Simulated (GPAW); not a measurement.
Band structure of Al5CuMo2 (P1, 8 atoms in the cell).

```
Al5CuMo2
1.0
    3.76951     0.00000     0.00000
    0.00000     3.76951     0.00000
    0.00000     0.00000     8.26475
Al Cu Mo
5 1 2
Cartesian
 -0.00479   1.85754   2.17795
 -0.00384   1.89544   6.10492
  1.87823  -0.00774   2.17978
  1.86873   0.00621   6.06788
  1.88046   1.84681  -0.01250
  0.01491   0.01582   4.13866
  0.00456   0.00762  -0.01197
  1.90075   1.91732   4.14953
```

Computed with PBEsol, GPAW PAW datasets PBEsol (made by gpaw-setup) (plane waves; GPAW 25.7.0).

Settings: mode = pw; ecut = 800 eV; xc = PBEsol; kpts = 5 5 3; mesh shift (steps) = 0 0 0; occupations.name = fermi-dirac; occupations.width = 0.1 eV; nbands = -16; symmetry.symmorphic = false; symmetry.tolerance = 0.0005; maxiter = 100; bandpath_npoints = 40.

The starting cell comes from a database of computed structures (which also holds hypothetical and non-ambient phases and stackings), without a prior relaxation at this level. Its atoms were displaced at random from the sites of space group no. 123. Spin polarisation is off.

Levels in eV from the Fermi level, bands 24 to 31:
| point | 24 | 25 | 26 | 27 | 28 | 29 | 30 | 31 |
|---|---|---|---|---|---|---|---|---|
| Γ | -0.78 | -0.67 | -0.65 | -0.45 | -0.42 | 1.41 | 2.44 | 2.46 |
| X | -1.41 | -1.23 | -0.86 | -0.74 | 0.58 | 0.85 | 2.57 | 2.74 |
| M | -2.24 | -1.79 | -1.15 | -1.14 | 0.65 | 0.78 | 0.80 | 2.05 |
| Z | -0.91 | -0.70 | -0.69 | 0.82 | 0.83 | 1.25 | 1.25 | 1.41 |
| R | -1.56 | -1.53 | -1.05 | -0.67 | 0.58 | 0.86 | 2.25 | 2.47 |
| A | -1.66 | -1.21 | -1.21 | -0.27 | 0.51 | 0.65 | 0.68 | 0.78 |

Bands cross the Fermi level along this path, so the cell is metallic at this level.
